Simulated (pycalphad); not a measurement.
All values are pycalphad results on the COST 507 light-alloy database (1999) (1 atm), not direct measurements. The data set is of 1999 and partly superseded. Phase fractions are per mole of atoms.

Q: Give the equilibrium state of Al-23.85Cu (at.%) at 850 K.

A: liquid, fraction 0.977, with 23.7 Cu at.%; ALCU_THETA, fraction 0.023, with 32.3 Cu at.%.

Q: Give the equilibrium state of Al-23.85Cu (at.%) at 550 K.

A: ALCU_THETA, fraction 0.718, with 33.2 Cu at.%; fcc, fraction 0.282, with 0.15 Cu at.%.

Database names, with the compositions (at.%) that they take in these runs: ALCU_THETA: Al 67 Cu 32.
